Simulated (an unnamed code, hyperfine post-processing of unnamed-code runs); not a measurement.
# Hyperfine shifts in Li2MnF4 from spin-polarised DFT

Wanted: contact shifts and dipolar anisotropies of 7Li and 19F in paramagnetic Li2MnF4 at 320 K.

Program: the unnamed code. Level of theory: DFT, PBEsol+U, plane-wave PAW, default files (PAW set soft_2), collinear spin, scalar-relativistic. Results are calculated unless marked as measured.

### 1. The structure

It takes space group P-42m (No. 111, tetragonal). Conventional cell: a = 4.408 Å, b = 4.408 Å, c = 5.007 Å, α = 90.00°, β = 90.00°, γ = 90.00°. Nearest to Mn lie 4 F at 2.02 Å. Nearest to F lie 2 Li at 1.91 Å and 1 Mn at 2.02 Å. Li has 4 F at 1.91 Å nearest. Li has 4 F at 1.91 Å nearest. Farther neighbours and most contacts between anions are not listed.

The cell is a computed entry of the Materials Project; it need not be the form that is stable at ambient conditions. The run's cell holds 14 atoms, a multiple of the primitive cell, so that one ion can be reversed against another. The atoms were relaxed beforehand at this level of theory at fixed cell, with all moments parallel.

### 2. The ferromagnetic state

With all Mn moments parallel, the spin density at each nucleus is that of the fully magnetised paramagnet. A Hubbard U holds the open shell closer to the ion than the plain functional does, which changes how much spin reaches the ligands.

Contents of input.yaml:

```yaml
crystal:
  lattice:
    - [8.8151, 0.0, 0.0]
    - [0.0, 4.40755, 0.0]
    - [0.0, 0.0, 5.006505]
  atoms:
    - { symbol: Mn, position: [0.0, 0.0, 0.0], spin: 5.0 }
    - { symbol: Mn, position: [0.5, 0.0, 0.0], spin: 5.0 }
    - { symbol: F, position: [0.3841546479, 0.7683091675, 0.2817981296] }
    - { symbol: F, position: [0.8841546479, 0.7683091675, 0.2817981296] }
    - { symbol: F, position: [0.3841546479, 0.2316908325, 0.7182018704] }
    - { symbol: F, position: [0.8841546479, 0.2316908325, 0.7182018704] }
    - { symbol: F, position: [0.1158453521, 0.2316908325, 0.2817981296] }
    - { symbol: F, position: [0.6158453521, 0.2316908325, 0.2817981296] }
    - { symbol: F, position: [0.1158453521, 0.7683091675, 0.7182018704] }
    - { symbol: F, position: [0.6158453521, 0.7683091675, 0.7182018704] }
    - { symbol: Li, position: [0.25, 0.0, 0.5] }
    - { symbol: Li, position: [0.75, 0.0, 0.5] }
    - { symbol: Li, position: [0.0, 0.5, 0.5] }
    - { symbol: Li, position: [0.5, 0.5, 0.5] }
magnetization:
  spin_polarized: true
kpoints:
  mp_grid: { grid: [3, 5, 5] }
scf:
  lower_state_search: "off"
  occupations: { method: fermi_dirac, width: 0.02 }
hamiltonian:
  xc: pbesol
  hubbard: [{ species: Mn, l: d, u_eff: 3.9 }]
output:
  efg:
    contact_densities: true
    quadrupole_moments_barn: { Mn: 0.33, Li: -0.0401 }
  forces: false
  write_density: true
  write_potential: true
  elf: true
  volumetric_format: npy
```

The run is started by

```bash
$ dft run input.yaml --threads 4 --pin off --max-ram 8192MiB --backend cpu --events-out ev --progress --plain --runs-dir out
```

Numbers of over 12 decimals in the logs are rounded to 6 here.

The program printed:

```text
[a pick of lines, long numbers rounded; other set-up, energy and force rows are left out]
Functional definition: PBEsol
Crystal: 14 atoms, lattice volume = 194.518 Å³
Basis set: ecut = 420 eV, 3831 PW (Γ)
Symmetry: 8 space group operations
Magnetic group: BNS 111.251 (UNI 911), of the structure as read, at distance tolerance 5.8e-5 Å
k-points: 18 of 75 (time reversal used)
Functional: x = pbesol(κ = 0.804, μ = 0.123457), c = pbesol(β = 0.046)
SCF iter   1: F=—  HF=-15020.019585 eV  |F-HF|=—  |Δ(HF+E_count)|=         —  Δρ=4.53e-1 (↑1.63e-1 ↓4.53e-1)  dr2=7.30e2  dr2_m=4.96e1  M=1.480 μB ∫|m|=1.528 μB  β_m=0.30  ethr=3.10e-3  ⟨swp⟩=6.1  Hψ=9775  notcnv=0  defer=66
preconditioner: auto → Kerker (q_TF=auto, 2.434 Å⁻¹)  [metal: Δε(μ)=0.015 eV  Ē_g=14.399 eV  σ=0.020 eV  W_gap=0.19  n_scr=46 (ndim 8)  ℏωp=22.9 eV  f_vac=0.045  D(μ)=11.19/eV (n_scr^D=124)]
SCF iter   2: F=—  HF=-14969.933902 eV  |F-HF|=—  |Δ(HF+E_count)|=    5.01e1  Δρ=7.46e-2 (↑7.46e-2 ↓6.64e-2)  dr2=1.93e1  dr2_m=1.86e-1  M=10.000 μB ∫|m|=10.001 μB  β_m=0.30  ethr=3.10e-3  ⟨swp⟩=4.4  Hψ=7282  notcnv=0  defer=225
preconditioner: auto → Resta (q_TF=auto, 2.434 Å⁻¹)  ε∞=3.7  [insulator: Δε(μ)=3.146 eV  Ē_g=12.264 eV  σ=0.020 eV  W_gap=1.00  n_scr=46 (ndim 8)  ℏωp=20.3 eV  f_vac=0.030  D(μ)=0.00/eV (n_scr^D=0)  ε∞_Penn≈3.7]
SCF iter   3: F=—  HF=-14965.131554 eV  |F-HF|=—  |Δ(HF+E_count)|=    4.80e0  Δρ=3.83e-2 (↑3.54e-2 ↓3.83e-2)  dr2=5.30e0  dr2_m=1.02e-1  M=10.000 μB ∫|m|=10.002 μB  β_m=0.30  ethr=3.10e-3  ⟨swp⟩=3.3  Hψ=5124  notcnv=0  defer=321
SCF iter   4: F=—  HF=-14964.316787 eV  |F-HF|=—  |Δ(HF+E_count)|=   8.15e-1  Δρ=2.19e-2 (↑1.64e-2 ↓2.19e-2)  dr2=1.37e0  dr2_m=1.21e-1  M=10.000 μB ∫|m|=10.003 μB  β_m=0.44  ethr=3.10e-3  ⟨swp⟩=2.7  Hψ=5036  notcnv=0  defer=327
SCF iter   5: F=—  HF=-14964.846943 eV  |F-HF|=—  |Δ(HF+E_count)|=   5.30e-1  Δρ=8.78e-3 (↑6.62e-3 ↓8.78e-3)  dr2=2.89e-1  dr2_m=3.78e-2  M=10.000 μB ∫|m|=10.009 μB  β_m=0.68  ethr=1.40e-3  ⟨swp⟩=2.8  Hψ=5044  notcnv=0  defer=319
SCF iter   6: F=—  HF=-14965.117511 eV  |F-HF|=—  |Δ(HF+E_count)|=   2.71e-1  Δρ=2.91e-3 (↑2.91e-3 ↓1.89e-3)  dr2=2.71e-2  dr2_m=1.19e-3  M=10.000 μB ∫|m|=10.016 μB  β_m=0.74  ethr=2.95e-4  ⟨swp⟩=3.2  Hψ=4664  notcnv=0  defer=319
SCF iter   7: F=—  HF=-14965.127619 eV  |F-HF|=—  |Δ(HF+E_count)|=   1.01e-2  Δρ=9.32e-4 (↑9.32e-4 ↓9.01e-4)  dr2=6.58e-3  dr2_m=7.64e-5  M=10.000 μB ∫|m|=10.015 μB  β_m=0.72  ethr=2.76e-5  ⟨swp⟩=3.1  Hψ=4512  notcnv=0  defer=319
SCF iter   8: F=—  HF=-14965.130912 eV  |F-HF|=—  |Δ(HF+E_count)|=   3.29e-3  Δρ=2.95e-4 (↑2.95e-4 ↓2.83e-4)  dr2=1.04e-3  dr2_m=1.21e-6  M=10.000 μB ∫|m|=10.015 μB  β_m=0.86  ethr=6.71e-6  ⟨swp⟩=2.2  Hψ=3555  notcnv=0  defer=319
SCF iter   9: F=—  HF=-14965.132709 eV  |F-HF|=—  |Δ(HF+E_count)|=   1.80e-3  Δρ=9.95e-5 (↑9.95e-5 ↓4.04e-5)  dr2=3.05e-5  dr2_m=4.52e-6  M=10.000 μB ∫|m|=10.015 μB  β_m=0.93  ethr=1.06e-6  ⟨swp⟩=2.3  Hψ=3559  notcnv=0  defer=319
SCF iter  10: F=—  HF=-14965.132745 eV  |F-HF|=—  |Δ(HF+E_count)|=   3.59e-5  Δρ=3.05e-5 (↑3.05e-5 ↓1.40e-5)  dr2=3.21e-6  dr2_m=2.26e-7  M=10.000 μB ∫|m|=10.015 μB  β_m=0.96  ethr=3.12e-8  ⟨swp⟩=2.0  Hψ=3744  notcnv=0  defer=319
SCF iter  11: F=—  HF=-14965.132749 eV  |F-HF|=—  |Δ(HF+E_count)|=   4.04e-6  Δρ=7.66e-6 (↑7.66e-6 ↓3.68e-6)  dr2=2.10e-7  dr2_m=1.46e-8  M=10.000 μB ∫|m|=10.015 μB  β_m=0.98  ethr=3.28e-9  ⟨swp⟩=2.0  Hψ=3805  notcnv=0  defer=319
SCF iter  12: F=-14965.132750 eV  HF=-14965.132750 eV  |F-HF|=9.87e-9  |Δ(HF+E_count)|=   3.68e-7  Δρ=5.26e-7 (↑5.19e-7 ↓5.26e-7)  dr2=2.54e-9  dr2_m=3.41e-11  M=10.000 μB ∫|m|=10.015 μB  ethr=1.02e-10  ⟨swp⟩=11.5  Hψ=11080  notcnv=0
SCF 1 converged in 12 iterations: F = -14965.132750 eV  dr2 = 2.54e-9
SCF converged after 12 iterations
Magnetization: 10.0000 μB (54.0000 up, 44.0000 down)
Absolute magnetization: 10.0162 μB (∫|ρ↑−ρ↓|, with the PAW one-centre terms)
Per-site moments (μB) at R_I (Å): [(4.074130, 0.832808), (4.074130, 0.832808), (0.030794, 0.786431), (0.030794, 0.786431), (0.030794, 0.786431), (0.030794, 0.786431), (0.030794, 0.786431), (0.030794, 0.786431), (0.030794, 0.786431), (0.030794, 0.786431), (0.000887391, 0.786431), (0.000887391, 0.786431), (0.000887397, 0.786431), (0.000887397, 0.786431)]
Free energy (F): -14965.132750 eV
Fermi energy:    2.865995 eV
--- PAW observables at the nuclei: V_zz in 10²¹ V/m², potentials from the cell's mean, atoms counted from 1 ---
  atom   1  Mn V_zz =    -5.472297   η = 0.0001   by run symmetry: allowed   C_q = -43.6654 MHz
            electrostatic potential = -3021.610179 V   contact ρ = 87573.201206 e/Å³   contact ρ_s (e/Å³): all electrons -4.200633, valence +5.751040
  atom   2  Mn V_zz =    -5.472297   η = 0.0001   by run symmetry: allowed   C_q = -43.6654 MHz
            electrostatic potential = -3021.610179 V   contact ρ = 87573.201206 e/Å³   contact ρ_s (e/Å³): all electrons -4.200633, valence +5.751040
  atom   3  F  V_zz =    +5.088197   η = 0.8001   by run symmetry: allowed
            electrostatic potential = -733.200720 V   contact ρ = 3108.604265 e/Å³   contact ρ_s (e/Å³): all electrons +0.276527, valence +0.354093
  atom   4  F  V_zz =    +5.088197   η = 0.8001   by run symmetry: allowed
            electrostatic potential = -733.200720 V   contact ρ = 3108.604265 e/Å³   contact ρ_s (e/Å³): all electrons +0.276527, valence +0.354093
  atom   5  F  V_zz =    +5.088197   η = 0.8001   by run symmetry: allowed
            electrostatic potential = -733.200720 V   contact ρ = 3108.604265 e/Å³   contact ρ_s (e/Å³): all electrons +0.276527, valence +0.354093
  atom   6  F  V_zz =    +5.088197   η = 0.8001   by run symmetry: allowed
            electrostatic potential = -733.200720 V   contact ρ = 3108.604265 e/Å³   contact ρ_s (e/Å³): all electrons +0.276527, valence +0.354093
  atom   7  F  V_zz =    +5.088197   η = 0.8001   by run symmetry: allowed
            electrostatic potential = -733.200720 V   contact ρ = 3108.604265 e/Å³   contact ρ_s (e/Å³): all electrons +0.276527, valence +0.354093
  atom   8  F  V_zz =    +5.088197   η = 0.8001   by run symmetry: allowed
            electrostatic potential = -733.200720 V   contact ρ = 3108.604265 e/Å³   contact ρ_s (e/Å³): all electrons +0.276527, valence +0.354093
  atom   9  F  V_zz =    +5.088197   η = 0.8001   by run symmetry: allowed
            electrostatic potential = -733.200720 V   contact ρ = 3108.604265 e/Å³   contact ρ_s (e/Å³): all electrons +0.276527, valence +0.354093
  atom  10  F  V_zz =    +5.088197   η = 0.8001   by run symmetry: allowed
            electrostatic potential = -733.200720 V   contact ρ = 3108.604265 e/Å³   contact ρ_s (e/Å³): all electrons +0.276527, valence +0.354093
  atom  11  Li V_zz =    -0.054975   η = 0.6743   by run symmetry: allowed   C_q = +0.0533 MHz
            electrostatic potential = -165.126760 V   contact ρ = 92.990383 e/Å³   contact ρ_s (e/Å³): all electrons +0.002860, valence +0.002917
  atom  12  Li V_zz =    -0.054975   η = 0.6743   by run symmetry: allowed   C_q = +0.0533 MHz
            electrostatic potential = -165.126760 V   contact ρ = 92.990383 e/Å³   contact ρ_s (e/Å³): all electrons +0.002860, valence +0.002917
  atom  13  Li V_zz =    -0.054969   η = 0.6745   by run symmetry: allowed   C_q = +0.0533 MHz
            electrostatic potential = -165.126772 V   contact ρ = 92.990392 e/Å³   contact ρ_s (e/Å³): all electrons +0.002859, valence +0.002917
  atom  14  Li V_zz =    -0.054969   η = 0.6745   by run symmetry: allowed   C_q = +0.0533 MHz
            electrostatic potential = -165.126772 V   contact ρ = 92.990392 e/Å³   contact ρ_s (e/Å³): all electrons +0.002859, valence +0.002917
--- Band table (eV; the first three rows and the last of 36) ---
  k-point 0 ↑: bands = ["-78.1595", "-78.1594", "-47.0870", "-47.0868", "-47.0868", "-47.0868", "-46.9673", "-46.9673", "-40.7019", "-40.6924", "-40.6922", "-40.6831", "-20.1305", "-20.0676", "-19.9335", "-19.9241", "-19.9008", "-19.8962", "-19.8717", "-19.8717", "-3.4651", "-3.2199", "-3.2199", "-3.1918", "-3.1766", "-3.0067", "-2.9335", "-2.8979", "-2.8548", "-2.7911", "-2.7573", "-2.4387", "-1.9439", "-1.8543", "- [...]
  k-point 1 ↑: bands = ["-78.1595", "-78.1595", "-47.0870", "-47.0868", "-47.0868", "-47.0868", "-46.9673", "-46.9673", "-40.7018", "-40.6924", "-40.6924", "-40.6830", "-20.1110", "-20.0513", "-19.9435", "-19.9306", "-19.9116", "-19.9045", "-19.8727", "-19.8727", "-3.4327", "-3.1932", "-3.1932", "-3.1404", "-3.1072", "-3.0562", "-2.9772", "-2.9387", "-2.8586", "-2.8020", "-2.6392", "-2.3655", "-2.1447", "-1.8571", "- [...]
  k-point 2 ↑: bands = ["-78.1595", "-78.1595", "-47.0870", "-47.0868", "-47.0868", "-47.0868", "-46.9673", "-46.9673", "-40.7017", "-40.6927", "-40.6923", "-40.6829", "-20.0608", "-20.0107", "-19.9935", "-19.9507", "-19.9229", "-19.9129", "-19.8742", "-19.8742", "-3.3494", "-3.1470", "-3.1470", "-3.1047", "-3.0890", "-3.0889", "-2.9912", "-2.9475", "-2.9238", "-2.6955", "-2.4564", "-2.3095", "-2.1522", "-1.9280", "- [...]
  k-point 17 ↓: bands = ["-73.1544", "-73.1544", "-42.1760", "-42.1760", "-42.1759", "-42.1758", "-42.0463", "-42.0463", "-40.6931", "-40.6919", "-40.6890", "-40.6881", "-19.9252", "-19.9163", "-19.8668", "-19.8624", "-19.8107", "-19.8083", "-19.8005", "-19.7959", "-2.9436", "-2.7568", "-2.3965", "-2.3698", "-2.2994", "-2.2637", "-2.1791", "-2.0400", "-1.8724", "-1.8683", "-1.8092", "-1.7978", "-1.7633", "-1.7202", " [...]
Occupation matrices written to <dir>
```

Run time: 18 s. Hardware: 4 threads of Arm Neoverse V2, shared host; peak memory 0.81 GiB; 66 s of CPU time.

The cell holds 10.00 μB on 2 Mn, so S = 2.50. The contact field is B = (2μ₀/3) μB ρ_s, 7.769 T for 1 e/Å³, and A_iso = γB/(2πS) sums over all ions. The valence part leaves out the polarisation of the shells that the files keep in the core (H has none; for Li and Na most or all inner electrons count as valence):

```csv
site,atom,atoms in cell,links to Mn,field (T),valence part (T),A_iso (MHz)
Li,11,4,4 Mn through links of 116° (4),0.0222,0.0227,0.147
F,3,8,bonded to 1 Mn at 2.02 Å,2.15,2.75,34.4
```

Spin density in the ac plane at fractional y = 0.000, with atoms of Mn and Li within 0.2 Å of it.

Ten even steps from '_' (0.0 e/Å³) to '@' (7.9 e/Å³), each cell a mean:
```
**::__________________::**++..________________..==
..______________________....____________________..
__________________________________________________
__________________________________________________
__________________________________________________
__________________________________________________
__________________________________________________
__________________________________________________
__________________________________________________
__________________________________________________
__________________________________________________
__________________________________________________
--..__________________..--::____________________::
@@--__________________--@@##..________________..**
```
Columns run along a (8.8 Å), rows up along c (5.0 Å). Atoms in or near the plane, at fractional coordinates: Mn at (0.00, 0.00), Mn at (0.50, 0.00), Li at (0.25, 0.50), Li at (0.75, 0.50).

### 3. Spin flips

Above the ordering point the moments are not free: their couplings set the Weiss constant, which scales every shift. Reversing one ion measures these couplings, and shows at once how much of each shift that ion sends.

input.yaml: that of step 2 with these lines changed.

```diff
@@ -6,4 +6,4 @@
   atoms:
-    - { symbol: Mn, position: [0.0, 0.0, 0.0], spin: 5.0 }
-    - { symbol: Mn, position: [0.5, 0.0, 0.0], spin: 5.0 }
+    - { symbol: Mn, position: [0.0, 0.0, 0.0], spin: -4.1 }
+    - { symbol: Mn, position: [0.5, 0.0, 0.0], spin: 4.1 }
     - { symbol: F, position: [0.3841546479, 0.7683091675, 0.2817981296] }
@@ -35,5 +35 @@
   forces: false
-  write_density: true
-  write_potential: true
-  elf: true
-  volumetric_format: npy
```

The program printed:

```text
[a pick of lines, long numbers rounded; other set-up, energy and force rows are left out]
[...]
atom   1  Mn V_zz =    -5.472807   η = 0.0002   by run symmetry: allowed   C_q = -43.6695 MHz
[...]
atom   2  Mn V_zz =    -5.472807   η = 0.0002   by run symmetry: allowed   C_q = -43.6695 MHz
[...]
atom   3  F  V_zz =    +5.088691   η = 0.7999   by run symmetry: allowed
[...]
atom   4  F  V_zz =    +5.088691   η = 0.7999   by run symmetry: allowed
[...]
atom   5  F  V_zz =    +5.088691   η = 0.7999   by run symmetry: allowed
[...]
atom   6  F  V_zz =    +5.088691   η = 0.7999   by run symmetry: allowed
[...]
atom   7  F  V_zz =    +5.088691   η = 0.7999   by run symmetry: allowed
[...]
atom   8  F  V_zz =    +5.088691   η = 0.7999   by run symmetry: allowed
[...]
atom   9  F  V_zz =    +5.088691   η = 0.7999   by run symmetry: allowed
[...]
atom  10  F  V_zz =    +5.088691   η = 0.7999   by run symmetry: allowed
[...]
atom  11  Li V_zz =    -0.054951   η = 0.6733   by run symmetry: allowed   C_q = +0.0533 MHz
[...]
atom  12  Li V_zz =    -0.054951   η = 0.6733   by run symmetry: allowed   C_q = +0.0533 MHz
[...]
atom  13  Li V_zz =    -0.054971   η = 0.6743   by run symmetry: allowed   C_q = +0.0533 MHz
[...]
atom  14  Li V_zz =    -0.054971   η = 0.6743   by run symmetry: allowed   C_q = +0.0533 MHz
[...]
Occupation matrices written to <dir>
```

Wall time 9.2 s (4 threads); peak memory 0.78 GiB.

The parallel state has -14965.1327 eV at zero smearing. Each flip reverses one ion with all its periodic images. It gives an energy and, by half the change of the contact field, the share of that set of ions in each shift at 320 K (ppm; atoms of one site can get unlike shares):

```csv
atom reversed,energy (eV),change (meV),Li,F
Mn1,-14965.1332,-0.5,2.7 / 54 / 106,144 / 10400
```

In mean-field theory Θ = ΔE (S + 1) / (6 S k_B): Θ = -1 K. Couplings between an ion and its own images are missing, and in this cell images lie no farther than 1.2 times the shortest distance between magnetic ions, so couplings that may matter are lost and this Θ is not relied on. Θ = 0 is used for the shifts.

### 4. The ladder of functionals

Spin transfer to the ligands hangs on how far the functional delocalises the open shell, so other levels show how much the fields depend on it.

Contact fields (T) with all moments parallel; times on 4 threads of Arm Neoverse V2, shared host. Each level takes the cutoff that its files ask for.

```csv
level,moment (μB),time,Li,F
PBEsol +U Mn 3.9 eV,10.00,18 s,0.0222,2.15
r2SCAN,10.00,38 s,0.0175,3.30
PBEsol +U Mn 5 eV,10.00,14 s,0.0190,2.04
```

### 5. Shifts at temperature

The shift is δ = B · g μB (S + 1) / (3 k_B (T − Θ)) with g = 2; at 320 K and Θ = 0 K one tesla gives 4898 ppm. The anisotropy is a sum over point dipoles on the Mn ions, scaled alike; on atoms bound to Mn, spin in their own p shell adds an anisotropy that this leaves out.

```csv
site,nucleus,δ_iso (ppm),reduced anisotropy (ppm),asymmetry
Li,7Li,109,-1810,0.47
F,19F,10500,4780,0.02
```

The reduced anisotropy is δ_zz − δ_iso, with zz the principal value farthest from δ_iso. The Weiss constant adds its own doubt: exchange couplings from semilocal functionals with a U can miss even their sign, and a Θ lower by 100 K would lower every shift by 24 %.

7Li MAS at 2.35 T (38.9 MHz), 60 kHz, 320 K; contact and dipolar shift alone, no orbital or quadrupolar part; lines under 1.5 % of the strongest are left out. Lines of the NMR spectrum (strongest = 100):

```csv
position (ppm),label,intensity
-2976.9,Li -2,2.3
-1434.0,Li -1,9.3
108.8,Li centre,100
1651.7,Li +1,12
```

### 6. Summary of results

* spin of Mn: 2.50
* Weiss constant, mean field (rough, not used): -1 K
* 7Li contact shift at 320 K, Θ = 0 K: 109 ppm
* 19F contact shift at 320 K, Θ = 0 K: 10500 ppm

In words: At 320 K the Mn moments shift 7Li on Li by 109 ppm and 19F on F by 10500 ppm, scaled with a pure Curie law. No measured Weiss constant is at hand, and the one from single flips is too rough to scale with, so the shifts are given for a pure Curie law; each 30 K of Θ would move them by about 9 %. Over the levels shown that keep the moment, the field at Li runs from 0.0175 T (r2SCAN) to 0.0222 T (PBEsol +U Mn 3.9 eV). 2 further runs of this session (trial settings, or flips that did not finish) are not shown. All this holds only well above the ordering temperature and the strongest exchange, neither of which is computed. The orbital (chemical) shift and the pseudocontact shift from g anisotropy are not included. For anions bound to the magnetic ion the point-dipole anisotropy lacks the spin in their own p orbitals, and their lines are broad and relax fast. On F total and valence fields differ by over a quarter of the total (by up to 0.28 times the total); that core part hangs on the functional and on the program's treatment of the cores, and where it exceeds the total neither size nor sign of the shift is settled. The dipole sum is for a spherical crystallite; bulk susceptibility, which broadens real lines, and quadrupolar couplings are left out.

[Logs are printed without paths, hosts, clocks, repeated set-up lines and the standing remarks that a program may print on its own settings, such as how far it seeks lower states.]

[Hosts, paths, dates, database ids (printed as entryN), source tags and the programs' standing remarks are cut or masked in the printed files.]
